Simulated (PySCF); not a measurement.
Gas-phase reaction: Ti(NH2)4 + 2 Cl2 + 3 TiCl4 + 2 H2 ⇌ 4 TiCl4.NH3

Energies from PySCF, thermal terms from the rigid-rotor harmonic-oscillator model, ideal gas at 1 bar. † marks an energy on the PBE0/def2-TZVP geometry and frequencies; other levels use their own. MP2 freezes the core. All species are closed-shell singlets. Adducts (TiCl4.NH3) have no counterpoise correction, and HF, PBE, BLYP, B3LYP and PBE0 lack dispersion. Ti(NH2)4, TiCl4.NH3: computed as isolated molecules; such fragments, hydroxides, amides, oligomers or adducts are transient or little studied in the gas. MP2 isn't extrapolated to the basis-set limit; its ΔH°(298 K) is -1091.6 kJ in def2-SVP and -980.9 kJ in def2-TZVPP. The harmonic model lacks anharmonicity and excited electronic states, which grow with temperature; levels with a mode under 35 cm⁻¹ are left out. Soft modes under 120 cm⁻¹ make the harmonic entropy rough for TiCl4, TiCl4.NH3.

ΔH° and ΔS° at 298 K: MP2/def2-TZVPP† -981 kJ, -507 J/K; PBE/def2-SVP -978 kJ, -507 J/K; PBE0/def2-TZVP -912 kJ, -507 J/K.

With the heat capacities included, give log10 K (1 bar) at 600, 800, 1000, 1400, 2000 K from MP2/def2-TZVPP†, PBE/def2-SVP, PBE0/def2-TZVP.


| T (K) | MP2/def2-TZVPP† | PBE/def2-SVP | PBE0/def2-TZVP |
|---|---|---|---|
| 600 | 58.7 | 58.5 | 52.6 |
| 800 | 37.2 | 37.1 | 32.7 |
| 1000 | 24.4 | 24.3 | 20.7 |
| 1400 | 9.8 | 9.7 | 7.2 |
| 2000 | -1.0 | -1.0 | -2.8 |
